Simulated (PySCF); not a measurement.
Gas-phase reaction: AlH + 5 Al(CH₃)₃ ⇌ 6 AlH(CH₃)₂ + C₃H₄ (cyclic)

Method: PySCF energies plus ideal-gas RRHO corrections (1 bar). † marks an energy on the PBE0/def2-TZVP geometry and frequencies; other levels use their own. 6-31G* has spherical d functions here. All species are closed-shell singlets. B3LYP is the form with VWN-RPA correlation. AlH(CH₃)₂: computed as isolated molecules; such fragments, hydroxides, amides, oligomers or adducts are transient or little studied in the gas.

BLYP/def2-TZVP† gives ΔH°(298 K) = 315 kJ.

### Question
What do r2SCAN/def2-TZVP†, B3LYP/6-31G*, M06-2X/def2-TZVP† give?

### Answer
r2SCAN/def2-TZVP†: 341 kJ; B3LYP/6-31G*: 324 kJ; M06-2X/def2-TZVP†: 365 kJ. For scale, ΔH°(298 K) is 315 kJ at this level, 352 kJ at ωB97M-V/def2-TZVP†, and runs from 304 to 370 kJ over the 18 levels computed.
